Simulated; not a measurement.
**Preparing SrTl2P4O12 (I-4) as a host crystal**

Before any defect goes in: SrTl2P4O12 (I-4) at rest, and how it screens a charge.

Main program and level: unnamed code; plane-wave PAW DFT, PBEsol; relaxation of the host's cell and atoms; PAW set soft_1, in the first sound run; inputs show where later runs differ.

Report form: the programs' logs are mostly left out.

**1. The structure**

The structure is tetragonal, space group I-4 (No. 82). The conventional cell has a = 7.564 Å, b = 7.564 Å, c = 10.214 Å, α = 90.00°, β = 90.00°, γ = 90.00°. Sr has 8 O at 2.56 to 2.67 Å nearest. Tl has 2 O at 2.86 Å nearest. P has 4 O at 1.48 to 1.61 Å nearest. Nearest to O lie 2 P at 1.61 Å. Nearest to O lie 1 P at 1.48 Å and 1 Sr at 2.67 Å. Nearest to O lie 1 P at 1.49 Å and 1 Sr at 2.56 Å. Farther neighbours and most contacts between anions are not listed.

**2. Host cell relaxation**

Lattice and positions are set free, within the symmetry that the program keeps.

File cell/input.yaml:

```yaml
crystal:
  lattice:
    - [-3.7817551, 3.7817551, 5.1071215]
    - [3.7817551, -3.7817551, 5.1071215]
    - [3.7817551, 3.7817551, -5.1071215]
  atoms:
    - { symbol: Sr, position: [0.0, 0.0, 0.0] }
    - { symbol: Tl, position: [0.41804195, 0.91804195, 0.5] }
    - { symbol: Tl, position: [0.08195805, 0.58195805, 0.5] }
    - { symbol: P, position: [0.56306303, 0.00192559, 0.12880707] }
    - { symbol: P, position: [0.87311852, 0.43425596, 0.87119293] }
    - { symbol: P, position: [0.56574404, 0.43693697, 0.43886256] }
    - { symbol: P, position: [0.99807441, 0.12688148, 0.56113744] }
    - { symbol: O, position: [0.62412215, 0.26302938, 0.25682775] }
    - { symbol: O, position: [0.00620163, 0.3672944, 0.74317225] }
    - { symbol: O, position: [0.6327056, 0.37587785, 0.63890723] }
    - { symbol: O, position: [0.73697062, 0.99379837, 0.36109277] }
    - { symbol: O, position: [0.61258091, 0.91510383, 0.93787129] }
    - { symbol: O, position: [0.97723254, 0.67470962, 0.06212871] }
    - { symbol: O, position: [0.32529038, 0.38741909, 0.30252292] }
    - { symbol: O, position: [0.08489617, 0.02276746, 0.69747708] }
    - { symbol: O, position: [0.34309226, 0.90283134, 0.06305528] }
    - { symbol: O, position: [0.83977606, 0.28003698, 0.93694472] }
    - { symbol: O, position: [0.71996302, 0.65690774, 0.55973908] }
    - { symbol: O, position: [0.09716866, 0.16022394, 0.44026092] }
basis:
  ecutwfc: 420
  xc_grid: 2
hamiltonian:
  xc: pbesol
  pseudopotentials: { kind: paw, paw: { folder: soft_1 }, xc_functional: pbe }
kpoints:
  mp_grid: { grid: [5, 5, 5] }
scf:
  occupations: { method: fixed }
  max_iter: 100
relax:
  f_tol: 0.005
  max_steps: 60
  cell: {}
output:
  forces: true
  stress: true
checkpoint:
  write: "../cell.run"
  compress: false
  write_wavefunctions: false
  write_every: 100000
```

Started as:

```console
$ dft run input.yaml --threads 4 --pin off --max-ram 7536MiB --backend cpu --events-out ev --progress --plain --runs-dir out
```

Run time: 1.7 min. Hardware: 4 threads of Arm Neoverse V1, shared host; peak memory 1 GiB; 6.5 min of CPU time.

Relaxation path:

```
step  energy less that of the first step (eV)  largest force component (eV/Å)  pressure (GPa)  volume (Å³)
   1                                   0.0000                          0.6705            2.21       292.16
   2                                  -0.0451                          0.3093            1.77       288.95
   3                                  -0.0609                          0.1668            0.32       292.48
   4                                  -0.0621                          0.0980           -0.03       293.16
   5                                  -0.0641                          0.0360            0.02       293.12
   6                                  -0.0644                          0.0126           -0.03       293.07
   7                                  -0.0648                          0.0035            0.00       292.91
  8*                                  -0.0661                          0.0036            0.01       292.91
```

Relaxation steps marked * repeat the geometry before them on a plane-wave basis chosen anew for their cell, so energy and pressure can jump there.

Forces are held to the 4 operations that the run works with; a distortion that breaks them can't arise in this run.

```
conventional cell, symmetrised  before   after  change
                         a (Å)   7.564   7.587  +0.3 %
                         b (Å)   7.564   7.587  +0.3 %
                         c (Å)  10.214  10.177  -0.4 %
              volume (Å³/atom)   15.38   15.42  +0.3 %
```

The atoms that moved most (Å, as changes of fractional coordinates times the final cell):

```
atom      dx      dy      dz  length
 O19  -0.030  -0.015   0.001   0.033
 O18   0.030   0.015   0.001   0.033
 O16   0.015  -0.030  -0.001   0.033
 O17  -0.015   0.030  -0.001   0.033
 O11   0.002  -0.012  -0.029   0.031
  O9  -0.012  -0.002   0.029   0.031
 O10  -0.002   0.012  -0.029   0.031
  O8   0.012   0.002   0.029   0.031
```

This step gave:

```
pressure : 0.01152 GPa
```

The relaxation ends with a largest force component of 0.0036 eV/Å and a pressure of 0.01 GPa.

**3. Dielectric tensors of the host**

The response to a uniform electric field gives the electronic dielectric tensor.

This step: plane-wave PAW DFPT, PBEsol; dielectric tensors, Born charges and zone-centre modes of the host; PAW set soft_1.

File eps/input.yaml:

```yaml
crystal:
  lattice:
    - [-3.7934965985, 3.7934965985, 5.0885670254]
    - [3.7934965985, -3.7934965985, 5.0885670254]
    - [3.7934965985, 3.7934965985, -5.0885670254]
  atoms:
    - { symbol: Sr, position: [0.0, 0.0, 0.0] }
    - { symbol: Tl, position: [0.4179539551, 0.9179539551, 0.5] }
    - { symbol: Tl, position: [0.0820460449, 0.5820460449, 0.5] }
    - { symbol: P, position: [0.5618787592, 0.0039691167, 0.128267376] }
    - { symbol: P, position: [0.8757017407, 0.4336113833, 0.871732624] }
    - { symbol: P, position: [0.5663886167, 0.4381212408, 0.4420903575] }
    - { symbol: P, position: [0.9960308833, 0.1242982593, 0.5579096425] }
    - { symbol: O, position: [0.6272777843, 0.2674016036, 0.2587007122] }
    - { symbol: O, position: [0.0087008914, 0.3685770721, 0.7412992878] }
    - { symbol: O, position: [0.6314229279, 0.3727222157, 0.6401238193] }
    - { symbol: O, position: [0.7325983964, 0.9912991086, 0.3598761807] }
    - { symbol: O, position: [0.6131522251, 0.9173939521, 0.9371279175] }
    - { symbol: O, position: [0.9802660347, 0.6760243076, 0.0628720825] }
    - { symbol: O, position: [0.3239756924, 0.3868477749, 0.3042417271] }
    - { symbol: O, position: [0.0826060479, 0.0197339653, 0.6957582729] }
    - { symbol: O, position: [0.3390709495, 0.9046802508, 0.0610333527] }
    - { symbol: O, position: [0.8436468982, 0.2780375969, 0.9389666473] }
    - { symbol: O, position: [0.7219624031, 0.6609290505, 0.5656093013] }
    - { symbol: O, position: [0.0953197492, 0.1563531018, 0.4343906987] }
basis:
  ecutwfc: 420
hamiltonian:
  xc: pbesol
  pseudopotentials: { kind: paw, paw: { folder: soft_1 }, xc_functional: pbe }
kpoints:
  mp_grid: { grid: [5, 5, 5] }
scf:
  occupations: { method: fixed }
  max_iter: 100
phonons:
  method: dfpt
  dielectric: true
  rigid_motions: translations
```

The job ended after 33 min (4 threads; peak memory 5.1 GiB).

Electronic dielectric tensor:

```
2.99 0.00 0.00
0.00 2.99 0.00
0.00 0.00 3.11
```

Static dielectric tensor:

```
12.43  0.00  0.00
 0.00 12.43  0.00
 0.00  0.00  9.85
```

The principal values of the electronic dielectric tensor are 2.99, 2.99 and 3.11. The principal values of the static dielectric tensor are 9.85, 12.43 and 12.43.

**4. Primitive cell on a dense mesh**

A dense mesh gives the host's converged energy, against which the supercell's sampling is tested.

This step: plane-wave PAW DFT, PBEsol; single point of the host's primitive cell on a dense mesh; PAW set soft_1.

dense/input.yaml, as its differences from eps/input.yaml of step 3:

```diff
@@ -27,2 +27,3 @@
   ecutwfc: 420
+  xc_grid: 2
 hamiltonian:
@@ -33,7 +34,3 @@
 scf:
-  occupations: { method: fixed }
-  max_iter: 100
-phonons:
-  method: dfpt
-  dielectric: true
-  rigid_motions: translations
+  occupations: { method: fermi_dirac, width: 0.01 }
+  max_iter: 80
```

Wall time 18 s (4 threads); peak memory 1 GiB.

**5. Self-consistent run**

This step: plane-wave PAW DFT, PBEsol; single point of the defect-free supercell, a test of its k-points; PAW set soft_1.

System of this step: SrTl2P4O12 (I-4). The cell holds 76 atoms: 4 Sr, 8 Tl, 16 P and 48 O. Its edges and angles: a = 12.694 Å, b = 12.694 Å, c = 10.730 Å, α = 65.0°, β = 65.0°, γ = 50.0°.

File pristine.sampling/input.yaml:

```yaml
crystal:
  lattice:
    - [0.0, 7.5869931969, 10.1771340507]
    - [7.5869931969, 0.0, 10.1771340507]
    - [7.5869931969, 7.5869931969, 0.0]
  atoms:
    - { symbol: Sr, position: [0.0, 0.0, 0.0] }
    - { symbol: Sr, position: [0.25, 0.25, 0.25] }
    - { symbol: Sr, position: [0.5, 0.5, 0.5] }
    - { symbol: Sr, position: [0.75, 0.75, 0.75] }
    - { symbol: Tl, position: [0.2089769775, 0.7089769775, 0.2910230225] }
    - { symbol: Tl, position: [0.4589769775, 0.9589769775, 0.5410230225] }
    - { symbol: Tl, position: [0.7089769775, 0.2089769775, 0.7910230225] }
    - { symbol: Tl, position: [0.9589769775, 0.4589769775, 0.0410230225] }
[... 64 atom lines left out ...]
    - { symbol: O, position: [0.1738038617, 0.2348372144, 0.5128748113] }
    - { symbol: O, position: [0.4238038617, 0.4848372144, 0.7628748113] }
    - { symbol: O, position: [0.6738038617, 0.7348372144, 0.0128748113] }
    - { symbol: O, position: [0.9238038617, 0.9848372144, 0.2628748113] }
basis:
  ecutwfc: 420
  xc_grid: 2
hamiltonian:
  xc: pbesol
  pseudopotentials: { kind: paw, paw: { folder: soft_1 }, xc_functional: pbe }
kpoints:
  mp_grid: { grid: [1, 1, 1], shift: [0.25, 0.25, 0.25] }
scf:
  occupations: { method: fermi_dirac, width: 0.01 }
  max_iter: 80
```

It took 25 s on 4 threads; peak memory 2.2 GiB.

This step gave:

* energy over dense mesh: -1.43e-4 eV/atom

**6. Defect free supercell relaxed from its symmetric sites**

This cell, the one that will hold the defects, is built from the relaxed host. Its coarser k-points can move the atoms a little, so it is relaxed from the symmetric sites, as the reference for the test of stability.

This step: plane-wave PAW DFT, PBEsol; relaxation of the defect-free supercell from its symmetric sites; PAW set soft_1.

pristine.symmetric/input.yaml, as its differences from pristine.sampling/input.yaml of step 5:

```diff
@@ -93 +93,12 @@
   max_iter: 80
+output:
+  forces: true
+relax:
+  f_tol: 0.01
+  max_steps: 60
+  escape_saddle: false
+checkpoint:
+  write: "../pristine.symmetric.run"
+  compress: false
+  write_wavefunctions: false
+  write_every: 100000
```

Run time: 61 s. Hardware: 4 threads; peak memory 2.3 GiB; 3.9 min of CPU time.

Relaxation path:

```
step  energy less that of the first step (eV)  largest force component (eV/Å)
   1                                   0.0000                          0.0112
   2                                  -0.0001                          0.0146
   3                                  -0.0003                          0.0100
```

The run keeps the 4 symmetry operations that it works with, so distortions that break them were not tested.

From the first step to the last the energy fell by 0.000 eV, and the largest move was 0.006 Å (Tl11 and 3 other atoms alike).

**7. Defect free supercell relaxed from displaced atoms**

This step: plane-wave PAW DFT, PBEsol; relaxation of the defect-free supercell from random displacements, a test of the host's stability; PAW set soft_1.

pristine.rattled/input.yaml, as its differences from pristine.symmetric/input.yaml of step 6:

```diff
@@ -97,6 +97,6 @@
   f_tol: 0.01
-  max_steps: 60
-  escape_saddle: false
+  max_steps: 120
+  random_displacement: { amplitude: 0.08, seed: 2640 }
 checkpoint:
-  write: "../pristine.symmetric.run"
+  write: "../pristine.rattled.run"
   compress: false
```

Run time: 2.1 min. Hardware: 4 threads; peak memory 2.3 GiB.

The steps of the relaxation:

```
step  energy less that of the first step (eV)  largest force component (eV/Å)
   1                                   0.0000                          8.9766
   2                                  -4.2424                          5.0518
   3                                  -6.6711                          0.5829
   4                                  -6.8959                          0.1117
   5                                  -6.9372                          0.0204
   6                                  -6.9382                          0.0050
```

The atoms that moved most (Å, from the sites as typed, ahead of the random displacement, the mean shift of all atoms taken out):

```
atom      dx      dy     dz  length
 Tl8   0.011   0.003  0.000   0.011
 Tl7   0.010   0.002  0.000   0.010
 Tl6   0.009   0.001  0.000   0.009
 Tl5   0.007   0.003  0.000   0.007
Tl10  -0.003   0.005  0.005   0.007
Tl12  -0.004  -0.001  0.005   0.007
 O59   0.000   0.002  0.006   0.007
 O76   0.002  -0.006  0.001   0.006
```

The relaxation ends 91 meV an atom lower than the displaced start, with a largest force component of 0.0050 eV/Å.

**8. Summary of results**

| Item | Value |
| --- | --- |
| primitive cell vectors, lengths | 7.394, 7.394, 7.394 Å |
| electronic dielectric constant | principal values (2.99, 2.99, 3.11) |
| static dielectric constant | principal values (9.85, 12.43, 12.43) |
| gap on the k-mesh of the response run (PBEsol) | 4.36 eV |
| supercell relaxed in its symmetry less the displaced and relaxed one | 0.000 eV |
| energy an atom at one point at (¼, ¼, ¼) less that on the dense mesh | 0.000 eV |

Step 7: The energy fell by 6.938 eV from the randomly displaced start; against the sites as typed, Tl8 ends farthest off, by 0.01 Å, once the mean shift is taken out. The displaced cell ends within 0.01 eV of the symmetric one relaxed in its symmetry, so no lower structure shows in this supercell. The k-mesh can miss the band edges, so this gap is an upper bound at this level. All at zero temperature.

[Logs are printed without paths, hosts, clocks, repeated set-up lines and the standing remarks that a program may print on its own settings, such as how far it seeks lower states.]

[Hosts, paths, dates, database ids (printed as entryN), source tags and the programs' standing remarks are cut or masked in the printed files.]

[Runs of the host that timed out are not shown.]

[For some hosts the program warned that the k-mesh of the response run may be too coarse for force constants and the static dielectric constant; such warnings are not always shown.]
